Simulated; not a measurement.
## LiFe2F5: paramagnetic NMR shifts

Aim: the shifts that the unpaired electrons of Fe give to the NMR lines of 7Li and 19F in LiFe2F5 at 340 K.

Method: DFT, PBEsol+U, plane-wave PAW, default files (PAW set soft_2), collinear spin, scalar-relativistic.

### 1. The starting structure

The structure is orthorhombic, space group Cmcm (No. 63). The conventional cell has a = 3.971 Å, b = 10.406 Å, c = 10.391 Å, α = 90.00°, β = 90.00°, γ = 90.00°. Fe has 6 F at 2.04 to 2.32 Å nearest. Nearest to F lie 3 Fe at 2.04 to 2.32 Å. F has 1 Li at 1.88 Å and 2 Fe at 2.05 to 2.07 Å nearest. F has 2 Fe at 2.12 Å and 2 Li at 2.24 Å nearest. Li has 4 F at 1.88 to 2.24 Å nearest. Farther neighbours and most contacts between anions are not listed.

The cell is a computed entry of the Materials Project; it need not be the form that is stable at ambient conditions. The atoms were relaxed beforehand at this level of theory at fixed cell, with all moments parallel.

### 2. The ferromagnetic state

The hyperfine field is read from the state with all Fe moments parallel, which stands for the saturated paramagnet. A Hubbard U holds the open shell closer to the ion than the plain functional does, which changes how much spin reaches the ligands.

Input file input.yaml:

```yaml
crystal:
  lattice:
    - [1.985673, -5.203194, 0.0]
    - [1.985673, 5.203194, 0.0]
    - [0.0, 0.0, 10.390882]
  atoms:
    - { symbol: Fe, position: [0.1359901563, 0.8640098437, 0.4326545576], spin: 4.0 }
    - { symbol: Fe, position: [0.1359901563, 0.8640098437, 0.0673454424], spin: 4.0 }
    - { symbol: Fe, position: [0.8640098437, 0.1359901563, 0.9326545576], spin: 4.0 }
    - { symbol: Fe, position: [0.8640098437, 0.1359901563, 0.5673454424], spin: 4.0 }
    - { symbol: F, position: [0.3190531405, 0.6809468595, 0.9401188023] }
    - { symbol: F, position: [0.3190531405, 0.6809468595, 0.5598811977] }
    - { symbol: F, position: [0.0549825839, 0.9450174161, 0.8850498967] }
    - { symbol: F, position: [0.0549825839, 0.9450174161, 0.6149501033] }
    - { symbol: F, position: [0.2268495789, 0.7731504211, 0.25] }
    - { symbol: F, position: [0.7731504211, 0.2268495789, 0.75] }
    - { symbol: F, position: [0.6809468595, 0.3190531405, 0.4401188023] }
    - { symbol: F, position: [0.9450174161, 0.0549825839, 0.3850498967] }
    - { symbol: F, position: [0.6809468595, 0.3190531405, 0.0598811977] }
    - { symbol: F, position: [0.9450174161, 0.0549825839, 0.1149501033] }
    - { symbol: Li, position: [0.1745516738, 0.8254483262, 0.75] }
    - { symbol: Li, position: [0.8254483262, 0.1745516738, 0.25] }
magnetization:
  spin_polarized: true
kpoints:
  mp_grid: { grid: [7, 7, 3] }
scf:
  lower_state_search: "off"
  occupations: { method: fermi_dirac, width: 0.02 }
hamiltonian:
  xc: pbesol
  hubbard: [{ species: Fe, l: d, u_eff: 4 }]
output:
  efg: { contact_densities: true, quadrupole_moments_barn: { Li: -0.0401 } }
  forces: false
  write_density: true
  write_potential: true
  elf: true
  volumetric_format: npy
```

Launch:

```sh
$ dft run input.yaml --threads 4 --pin off --max-ram 8192MiB --backend cpu --events-out ev --progress --plain --runs-dir out
```

Numbers of over 12 decimals in the logs are rounded to 6 here.

The log of the run:

```text
[a pick of lines, long numbers rounded; other set-up, energy and force rows are left out]
Functional definition: PBEsol
Crystal: 16 atoms, lattice volume = 214.714 Å³
Basis set: ecut = 420 eV, 4233 PW (Γ)
Symmetry: 8 space group operations
Magnetic group: BNS 63.457 (UNI 555), of the structure as read, at distance tolerance 6.0e-5 Å
k-points: 32 of 147
Functional: x = pbesol(κ = 0.804, μ = 0.123457), c = pbesol(β = 0.046)
SCF iter   1: F=—  HF=-26278.652081 eV  |F-HF|=—  |Δ(HF+E_count)|=         —  Δρ=5.02e-1 (↑1.83e-1 ↓5.02e-1)  dr2=9.20e2  dr2_m=6.72e1  M=3.661 μB ∫|m|=3.712 μB  β_m=0.30  ethr=3.10e-3  ⟨swp⟩=6.0  Hψ=22544  notcnv=0  defer=41
preconditioner: auto → Kerker (q_TF=auto, 2.541 Å⁻¹)  [metal: Δε(μ)=0.001 eV  Ē_g=14.188 eV  σ=0.020 eV  W_gap=0.01  n_scr=68 (ndim 8)  ℏωp=25.8 eV  f_vac=0.139  D(μ)=32.38/eV (n_scr^D=534)]
SCF iter   2: F=—  HF=-26211.348105 eV  |F-HF|=—  |Δ(HF+E_count)|=    6.73e1  Δρ=9.59e-2 (↑8.74e-2 ↓9.59e-2)  dr2=3.37e1  dr2_m=5.15e-1  M=16.560 μB ∫|m|=16.561 μB  β_m=0.30  ethr=3.10e-3  ⟨swp⟩=4.2  Hψ=18010  notcnv=1  defer=737
SCF iter   3: F=—  HF=-26203.434817 eV  |F-HF|=—  |Δ(HF+E_count)|=    7.91e0  Δρ=5.93e-2 (↑4.06e-2 ↓5.93e-2)  dr2=8.37e0  dr2_m=8.61e-1  M=16.000 μB ∫|m|=16.013 μB  β_m=0.30  ethr=3.10e-3  ⟨swp⟩=3.2  Hψ=12577  notcnv=0  defer=757
SCF iter   4: F=—  HF=-26204.064524 eV  |F-HF|=—  |Δ(HF+E_count)|=   6.30e-1  Δρ=4.84e-2 (↑1.94e-2 ↓4.84e-2)  dr2=3.18e0  dr2_m=9.84e-1  M=16.000 μB ∫|m|=16.013 μB  β_m=0.58  ethr=3.10e-3  ⟨swp⟩=3.0  Hψ=11402  notcnv=0  defer=776
SCF iter   5: F=—  HF=-26207.780670 eV  |F-HF|=—  |Δ(HF+E_count)|=    3.72e0  Δρ=1.29e-2 (↑7.44e-3 ↓1.29e-2)  dr2=6.75e-1  dr2_m=3.58e-2  M=16.000 μB ∫|m|=16.018 μB  β_m=0.63  ethr=2.27e-3  ⟨swp⟩=3.3  Hψ=12847  notcnv=0  defer=769
SCF iter   6: F=—  HF=-26207.984276 eV  |F-HF|=—  |Δ(HF+E_count)|=   2.04e-1  Δρ=5.79e-3 (↑3.73e-3 ↓5.79e-3)  dr2=2.13e-1  dr2_m=8.84e-3  M=16.000 μB ∫|m|=16.020 μB  β_m=0.81  ethr=4.82e-4  ⟨swp⟩=2.2  Hψ=9436  notcnv=0  defer=756
SCF iter   7: F=—  HF=-26208.034055 eV  |F-HF|=—  |Δ(HF+E_count)|=   4.98e-2  Δρ=2.19e-3 (↑2.07e-3 ↓2.19e-3)  dr2=5.47e-2  dr2_m=1.37e-4  M=16.000 μB ∫|m|=16.019 μB  β_m=0.88  ethr=1.52e-4  ⟨swp⟩=2.6  Hψ=7488  notcnv=0  defer=756
SCF iter   8: F=—  HF=-26208.049209 eV  |F-HF|=—  |Δ(HF+E_count)|=   1.52e-2  Δρ=1.40e-3 (↑1.35e-3 ↓1.40e-3)  dr2=2.63e-2  dr2_m=7.74e-5  M=16.000 μB ∫|m|=16.019 μB  β_m=0.94  ethr=3.91e-5  ⟨swp⟩=3.0  Hψ=9175  notcnv=0  defer=756
SCF iter   9: F=—  HF=-26208.064756 eV  |F-HF|=—  |Δ(HF+E_count)|=   1.55e-2  Δρ=7.24e-4 (↑6.59e-4 ↓7.24e-4)  dr2=3.36e-3  dr2_m=2.20e-4  M=16.000 μB ∫|m|=16.019 μB  β_m=0.94  ethr=1.88e-5  ⟨swp⟩=3.1  Hψ=10068  notcnv=0  defer=764
SCF iter  10: F=—  HF=-26208.068117 eV  |F-HF|=—  |Δ(HF+E_count)|=   3.36e-3  Δρ=2.03e-4 (↑1.98e-4 ↓2.03e-4)  dr2=1.07e-3  dr2_m=5.96e-6  M=16.000 μB ∫|m|=16.019 μB  β_m=0.97  ethr=2.40e-6  ⟨swp⟩=2.5  Hψ=9093  notcnv=0  defer=764
[...]
SCF iter  13: F=—  HF=-26208.069280 eV  |F-HF|=—  |Δ(HF+E_count)|=   1.38e-5  Δρ=4.07e-5 (↑3.27e-5 ↓4.07e-5)  dr2=1.05e-5  dr2_m=2.59e-7  M=16.000 μB ∫|m|=16.019 μB  β_m=0.93  ethr=9.00e-8  ⟨swp⟩=2.0  Hψ=8296  notcnv=0  defer=764
SCF iter  14: F=—  HF=-26208.069222 eV  |F-HF|=—  |Δ(HF+E_count)|=   5.78e-5  Δρ=3.06e-5 (↑3.06e-5 ↓2.86e-5)  dr2=4.45e-6  dr2_m=2.29e-7  M=16.000 μB ∫|m|=16.019 μB  β_m=0.94  ethr=7.49e-9  ⟨swp⟩=2.0  Hψ=9460  notcnv=0  defer=764
SCF iter  15: F=—  HF=-26208.069226 eV  |F-HF|=—  |Δ(HF+E_count)|=   3.62e-6  Δρ=2.06e-5 (↑1.64e-5 ↓2.06e-5)  dr2=1.44e-6  dr2_m=1.03e-7  M=16.000 μB ∫|m|=16.019 μB  β_m=0.97  ethr=3.18e-9  ⟨swp⟩=2.0  Hψ=9486  notcnv=0  defer=764
SCF iter  16: F=—  HF=-26208.069228 eV  |F-HF|=—  |Δ(HF+E_count)|=   2.40e-6  Δρ=1.28e-5 (↑7.93e-6 ↓1.28e-5)  dr2=3.93e-7  dr2_m=5.28e-8  M=16.000 μB ∫|m|=16.019 μB  β_m=0.98  ethr=1.03e-9  ⟨swp⟩=2.0  Hψ=8180  notcnv=0  defer=764
SCF iter  17: F=—  HF=-26208.069229 eV  |F-HF|=—  |Δ(HF+E_count)|=   9.26e-7  Δρ=1.05e-5 (↑7.01e-6 ↓1.05e-5)  dr2=2.67e-7  dr2_m=3.07e-8  M=16.000 μB ∫|m|=16.019 μB  β_m=0.99  ethr=2.81e-10  ⟨swp⟩=2.2  Hψ=9357  notcnv=0  defer=764
iter 18 met the thresholds in force, and the SCF goes on: an eigenvalue changes by 0.29 meV, over its tolerance of 0.07 meV (output.eigenvalues, Limitations)
SCF iter  18: F=-26208.069231 eV  HF=-26208.069230 eV  |F-HF|=5.63e-8  |Δ(HF+E_count)|=   1.07e-6  Δρ=4.44e-6 (↑2.37e-6 ↓4.44e-6)  dr2=7.76e-8  dr2_m=6.83e-9  M=16.000 μB ∫|m|=16.019 μB  β_m=1.00  ethr=7.14e-11  ⟨swp⟩=8.8  Hψ=26254  notcnv=0
iter 19 met the thresholds in force, and the SCF goes on: an eigenvalue changes by 0.25 meV, over its tolerance of 0.07 meV (output.eigenvalues, Limitations)
SCF iter  19: F=-26208.069231 eV  HF=-26208.069231 eV  |F-HF|=1.33e-8  |Δ(HF+E_count)|=   2.13e-7  Δρ=2.49e-6 (↑1.04e-6 ↓2.49e-6)  dr2=2.30e-8  dr2_m=2.46e-9  M=16.000 μB ∫|m|=16.019 μB  β_m=1.00  ethr=5.55e-11  ⟨swp⟩=2.0  Hψ=18048  notcnv=0
SCF iter  20: F=-26208.069231 eV  HF=-26208.069231 eV  |F-HF|=3.09e-8  |Δ(HF+E_count)|=   4.44e-8  Δρ=2.89e-6 (↑2.62e-6 ↓2.89e-6)  dr2=3.97e-8  dr2_m=2.22e-9  M=16.000 μB ∫|m|=16.019 μB  ethr=1.64e-11  ⟨swp⟩=1.0  Hψ=16045  notcnv=0
SCF 1 converged in 20 iterations: F = -26208.069231 eV  dr2 = 3.97e-8
SCF converged after 20 iterations
an eigenvalue changed by more than its tolerance at an iteration that met the thresholds in force, so the SCF went on 2 times, its first undamped step at iteration 19: the last check found none over its tolerance
Magnetization: 16.0000 μB (78.0000 up, 62.0000 down)
Absolute magnetization: 16.0193 μB (∫|ρ↑−ρ↓|, with the PAW one-centre terms)
Per-site moments (μB) at R_I (Å): [(3.437354, 0.842125), (3.437354, 0.842125), (3.437354, 0.842125), (3.437354, 0.842125), (0.075178, 0.842125), (0.075178, 0.842125), (0.055783, 0.773639), (0.055783, 0.773639), (0.042841, 0.874674), (0.042841, 0.874674), (0.075178, 0.842125), (0.055783, 0.773639), (0.075178, 0.842125), (0.055783, 0.773639), (0.000961387, 0.773639), (0.000961387, 0.773639)]
Free energy (F): -26208.069231 eV
Fermi energy:    5.423373 eV
--- PAW observables at the nuclei: V_zz in 10²¹ V/m², potentials from the cell's mean, atoms counted from 1 ---
  atom   1  Fe V_zz =   +21.088313   η = 0.1553   by run symmetry: allowed
            electrostatic potential = -3198.593125 V   contact ρ = 100325.203103 e/Å³   contact ρ_s (e/Å³): all electrons -4.054334, valence +4.987894
  atom   2  Fe V_zz =   +21.088313   η = 0.1553   by run symmetry: allowed
            electrostatic potential = -3198.593125 V   contact ρ = 100325.203103 e/Å³   contact ρ_s (e/Å³): all electrons -4.054334, valence +4.987894
  atom   3  Fe V_zz =   +21.088313   η = 0.1553   by run symmetry: allowed
            electrostatic potential = -3198.593125 V   contact ρ = 100325.203103 e/Å³   contact ρ_s (e/Å³): all electrons -4.054334, valence +4.987894
  atom   4  Fe V_zz =   +21.088313   η = 0.1553   by run symmetry: allowed
            electrostatic potential = -3198.593125 V   contact ρ = 100325.203103 e/Å³   contact ρ_s (e/Å³): all electrons -4.054334, valence +4.987894
  atom   5  F  V_zz =    +6.982896   η = 0.7044   by run symmetry: allowed
            electrostatic potential = -734.318832 V   contact ρ = 3109.184831 e/Å³   contact ρ_s (e/Å³): all electrons +0.989993, valence +1.182483
  atom   6  F  V_zz =    +6.982896   η = 0.7044   by run symmetry: allowed
            electrostatic potential = -734.318832 V   contact ρ = 3109.184831 e/Å³   contact ρ_s (e/Å³): all electrons +0.989993, valence +1.182483
  atom   7  F  V_zz =    -4.555047   η = 0.7928   by run symmetry: allowed
            electrostatic potential = -735.062023 V   contact ρ = 3108.926958 e/Å³   contact ρ_s (e/Å³): all electrons +0.671169, valence +0.819070
  atom   8  F  V_zz =    -4.555047   η = 0.7928   by run symmetry: allowed
            electrostatic potential = -735.062023 V   contact ρ = 3108.926958 e/Å³   contact ρ_s (e/Å³): all electrons +0.671169, valence +0.819070
  atom   9  F  V_zz =    +5.218979   η = 0.1446   by run symmetry: allowed
            electrostatic potential = -734.977543 V   contact ρ = 3109.153222 e/Å³   contact ρ_s (e/Å³): all electrons +0.628851, valence +0.741352
  atom  10  F  V_zz =    +5.218979   η = 0.1446   by run symmetry: allowed
            electrostatic potential = -734.977543 V   contact ρ = 3109.153222 e/Å³   contact ρ_s (e/Å³): all electrons +0.628851, valence +0.741352
  atom  11  F  V_zz =    +6.982896   η = 0.7044   by run symmetry: allowed
            electrostatic potential = -734.318832 V   contact ρ = 3109.184831 e/Å³   contact ρ_s (e/Å³): all electrons +0.989993, valence +1.182483
  atom  12  F  V_zz =    -4.555047   η = 0.7928   by run symmetry: allowed
            electrostatic potential = -735.062023 V   contact ρ = 3108.926958 e/Å³   contact ρ_s (e/Å³): all electrons +0.671169, valence +0.819070
  atom  13  F  V_zz =    +6.982896   η = 0.7044   by run symmetry: allowed
            electrostatic potential = -734.318832 V   contact ρ = 3109.184831 e/Å³   contact ρ_s (e/Å³): all electrons +0.989993, valence +1.182483
  atom  14  F  V_zz =    -4.555047   η = 0.7928   by run symmetry: allowed
            electrostatic potential = -735.062023 V   contact ρ = 3108.926958 e/Å³   contact ρ_s (e/Å³): all electrons +0.671169, valence +0.819070
  atom  15  Li V_zz =    +0.078921   η = 0.1862   by run symmetry: allowed   C_q = -0.0765 MHz
            electrostatic potential = -166.503909 V   contact ρ = 92.858324 e/Å³   contact ρ_s (e/Å³): all electrons +0.008003, valence +0.007944
  atom  16  Li V_zz =    +0.078921   η = 0.1862   by run symmetry: allowed   C_q = -0.0765 MHz
            electrostatic potential = -166.503909 V   contact ρ = 92.858324 e/Å³   contact ρ_s (e/Å³): all electrons +0.008003, valence +0.007944
--- Band table (eV; the first three rows and the last of 64) ---
  k-point 0 ↑: bands = ["-84.0739", "-84.0738", "-84.0733", "-84.0732", "-51.3902", "-51.3902", "-51.3889", "-51.3889", "-49.7471", "-49.7470", "-49.7352", "-49.7350", "-49.6281", "-49.6270", "-49.6268", "-49.6258", "-39.1938", "-39.1938", "-19.2367", "-19.2109", "-18.9235", "-18.9022", "-18.3160", "-18.2276", "-18.1380", "-18.0646", "-18.0573", "-18.0456", "-2.7245", "-2.6671", "-2.2062", "-2.1958", "-1.9255", "-1.8 [...]
  k-point 1 ↑: bands = ["-84.0739", "-84.0739", "-84.0732", "-84.0732", "-51.3902", "-51.3902", "-51.3889", "-51.3889", "-49.7471", "-49.7470", "-49.7352", "-49.7351", "-49.6280", "-49.6275", "-49.6263", "-49.6259", "-39.1938", "-39.1938", "-19.2305", "-19.2177", "-18.9178", "-18.9072", "-18.3001", "-18.2594", "-18.1099", "-18.0744", "-18.0580", "-18.0472", "-2.7111", "-2.6826", "-2.2116", "-2.2047", "-1.9545", "-1.9 [...]
  k-point 2 ↑: bands = ["-84.0738", "-84.0738", "-84.0732", "-84.0731", "-51.3905", "-51.3905", "-51.3893", "-51.3893", "-49.7468", "-49.7467", "-49.7354", "-49.7353", "-49.6280", "-49.6270", "-49.6268", "-49.6258", "-39.1937", "-39.1937", "-19.1964", "-19.1732", "-18.9123", "-18.8944", "-18.3179", "-18.2295", "-18.1365", "-18.0682", "-18.0551", "-18.0480", "-2.9298", "-2.8892", "-2.3261", "-2.3158", "-1.9192", "-1.8 [...]
  k-point 31 ↓: bands = ["-79.8064", "-79.8064", "-79.8059", "-79.8059", "-46.5323", "-46.5323", "-46.5289", "-46.5289", "-45.9000", "-45.9000", "-45.8955", "-45.8955", "-45.8157", "-45.8150", "-45.8127", "-45.8120", "-39.1915", "-39.1914", "-19.0041", "-18.9884", "-18.6928", "-18.6765", "-18.1702", "-18.1338", "-17.9403", "-17.9337", "-17.9263", "-17.8905", "-1.7505", "-1.6984", "-1.4174", "-1.3607", "-1.1801", "-1. [...]
Occupation matrices written to <dir>
```

The job ended after 41 s (4 threads of Intel Xeon Platinum 8375C at 2.90GHz (Ice Lake), shared host; peak memory 1.6 GiB; 2.6 min of CPU time).

The cell holds 16.00 μB on 4 Fe, so S = 2.00. The contact field is B = (2μ₀/3) μB ρ_s, 7.769 T for 1 e/Å³, and A_iso = γB/(2πS) sums over all ions. The valence part leaves out the polarisation of the shells that the files keep in the core (H has none; for Li and Na most or all inner electrons count as valence):

```
site  atom  atoms in cell                                            links to Fe  field (T)  valence part (T)  A_iso (MHz)
  Li    15              2  8 Fe through links of 102° (4), 114° (2) and 146° (2)     0.0622            0.0617        0.514
F(1)     5              4                       bonded to 3 Fe at 2.04 to 2.32 Å       7.69              9.19          154
F(2)     7              4                       bonded to 2 Fe at 2.05 to 2.07 Å       5.21              6.36          104
F(3)     9              2                               bonded to 2 Fe at 2.12 Å       4.89              5.76         97.9
```

Spin density in the bc plane of the conventional cell at fractional x = 0.000, with atoms of Fe and F and Li within 0.2 Å of it.

Ten even steps from '_' (0.0 e/Å³) to '@' (6.9 e/Å³), each cell a mean:
```
________________________________________________::==..____
______________________________________________..**@@--____
________________________________________________::::..____
__________________________________________________________
__________________________________________________________
__________________________________________________________
__________________________________________________________
__________________________________________________________
__________________________________________________________
________________________________________________--++::____
______________________________________________..++%%::____
__________________________________________________..______
______----..______________________________________________
____..##@@::______________________________________________
______..--________________________________________________
__________________________________________________________
__________________________________________________________
__________________________________________________________
__________________________________________________________
__________________________________________________________
__________________________________________________________
____..==++..______________________________________________
____..**%%::______________________________________________
______....________________________________________________
```
Columns run along b (10.4 Å), rows up along c (10.4 Å), edges of the conventional cell, whose origin can differ from the input's. Atoms in or near the plane, at fractional coordinates: Fe at (0.86, 0.93), Fe at (0.86, 0.57), Fe at (0.14, 0.43), Fe at (0.14, 0.07), F at (0.68, 0.44), F at (0.68, 0.06), F at (0.95, 0.39), F at (0.95, 0.11), F at (0.77, 0.75), F at (0.23, 0.25), F at (0.32, 0.94), F at (0.05, 0.89), F at (0.32, 0.56), F at (0.05, 0.61) and more.

(Part 1 of 2 ends here.)

[Logs are printed without paths, hosts, clocks, repeated set-up lines and the standing remarks that a program may print on its own settings, such as how far it seeks lower states.]

[Hosts, paths, dates, database ids (printed as entryN), source tags and the programs' standing remarks are cut or masked in the printed files.]
